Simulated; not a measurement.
# Adsorbates on Mo(100) at a quarter monolayer

Which adsorbates raise and which lower the work function of Mo(100), and does electronegativity tell?

How it was computed: unnamed code, plane waves with PAW datasets (the program's set soft_2), PBE; unreconstructed slabs of 4 layers at the tabulated experimental lattice constant with the lower two held, one adsorbate in a 2×2 cell relaxed from the site named, 6×6 k-points (12×12 for the clean 1×1 cell), 18 Å of vacuum, dipole correction. The dipole per adsorbate is the change of the cell's dipole; electronegativities are Pauling's.

Results:

```tsv
system	starting site	electronegativity, adsorbate less metal	clean (eV)	covered (eV)	change (eV)	dipole per adsorbate (D)
K/Mo(100)	hollow	−1.34	3.83	1.78	−2.05	+2.17
Ba/Mo(100)	hollow	−1.27	3.83	2.06	−1.77	+1.88
Na/Mo(100)	hollow	−1.23	3.83	2.56	−1.27	+1.34
Y/Mo(100)	hollow	−0.94	3.83	2.77	−1.06	+1.14
Li/Mo(100)	hollow	−1.18	3.83	3.28	−0.55	+0.58
Mg/Mo(100)	hollow	−0.85	3.83	3.64	−0.19	+0.21
H/Mo(100)	hollow	+0.04	3.83	3.83	0.00	−0.01
N/Mo(100)	hollow	+0.88	3.83	3.85	+0.02	0.00
S/Mo(100)	hollow	+0.42	3.83	3.99	+0.16	−0.17
Se/Mo(100)	hollow	+0.39	3.83	4.03	+0.20	−0.22
C/Mo(100)	hollow	+0.39	3.83	4.08	+0.25	−0.23
Br/Mo(100)	hollow	+0.80	3.83	4.13	+0.30	−0.30
Cl/Mo(100)	hollow	+1.00	3.83	4.20	+0.37	−0.37
F/Mo(100)	hollow	+1.82	3.83	4.28	+0.45	−0.46
P/Mo(100)	hollow	+0.03	3.83	4.32	+0.48	−0.50
Si/Mo(100)	hollow	−0.26	3.83	4.48	+0.65	−0.67
```

What this shows: The change runs from −2.05 eV (K/Mo(100)) to +0.65 eV (Si/Mo(100)); falls of over 0.15 eV: 6, rises: 8, in between: 2. Over all rows it follows the electronegativity of the adsorbate loosely (correlation 0.78); among the 10 adsorbates with an electronegativity over 1.8 alone the correlation is −0.05. Of the 7 adsorbates whose electronegativity passes the metal's by 0.25 or more, 6 raise it by over 0.15 eV. A positive dipole has its positive end outwards. Worked for K/Mo(100): +2.17 D is +0.452 e·Å, one in 39.7 Å², and the Helmholtz step −180.95 V·Å × p/A is −2.06 eV against a change of −2.05 eV; what is left is a shift on the thin slab's other side.

What the numbers leave out: One starting site was run; real layers may sit elsewhere, sink into the surface or rebuild it. Changes under about 0.15 eV are within the error of slabs this thin. The runs are without spin. The table is a selection: not every member that was run is listed.

Measured cost of this study's runs, whether or not they are used above (PBE, cutoff 420 eV), on shared hosts:

| run | formula | atoms | k-mesh | hardware | runs | wall time |
| --- | --- | --- | --- | --- | --- | --- |
| relaxation of atoms | various | 4 to 37 | 4×4×1 to 12×12×1 | 4 threads of Arm Neoverse V1 | 36 | 18 s to 39 min each |
| relaxation of atoms and DOS | various | 17 to 18 | 6×6×1 | 4 threads of Arm Neoverse V1 | 26 | 2.2 to 8.3 min each |
| relaxation of atoms | Mo; YMo36 | 4 to 37 | 4×4×1 to 12×12×1 | 4 threads of Arm Neoverse V2 | 2 | 15 s to 19 min each |
| relaxation of atoms and DOS | YMo16; YMo8 | 17 to 18 | 6×6×1 | 4 threads of Arm Neoverse V2 | 2 | 4.5 to 5.1 min each |
| relaxation of atoms | Mo; Mo36Br; Mo4Br | 4 to 37 | 4×4×1 to 12×12×1 | 8 threads of Arm Neoverse V2 | 3 | 8.3 s to 7 min each |
| relaxation of atoms and DOS | Mo16Br; Mo8Br | 17 to 18 | 6×6×1 | 8 threads of Arm Neoverse V2 | 2 | 71 s to 1.7 min each |
| relaxation of atoms | Mo; Mo36P; Mo4P | 4 to 37 | 4×4×1 to 12×12×1 | 4 threads of Arm Neoverse N1 | 3 | 31 s to 24 min each |
| relaxation of atoms and DOS | Mo16P; Mo8P | 17 to 18 | 6×6×1 | 4 threads of Arm Neoverse N1 | 2 | 5.9 to 6 min each |

[Logs are printed without paths, hosts, clocks, repeated set-up lines and the standing remarks that a program may print on its own settings, such as how far it seeks lower states.]
